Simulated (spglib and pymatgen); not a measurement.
# Zr4CoNi in I422

Space group I422 (No. 97); a = b = 6.377 Å, c = 5.374 Å, α = β = γ = 90.00°

```tsv
atom	site	symmetry	x	y	z
Zr	8j	..2	0.3325	0.1675	0.2500
Co	2a	422	0.0000	0.0000	0.0000
Ni	2b	422	0.0000	0.0000	0.5000
```

Question: Decompose the zone-centre vibrations into irreducible representations and say which are IR or Raman active.

Answer: Point group 422, 6 atoms in the primitive cell, 18 modes. Γ = A1 + 4A2 + 2B1 + B2 + 5E. Acoustic: A2 + E. IR active: 3A2 + 4E. Raman active: A1 + 2B1 + B2 + 4E. Silent: none. (Labels as in phonopy's character tables, standard setting.)

Coordinates from mp-1215379 of the Materials Project (computed, not measured). Worked out with spglib and pymatgen to 0.01 Å.
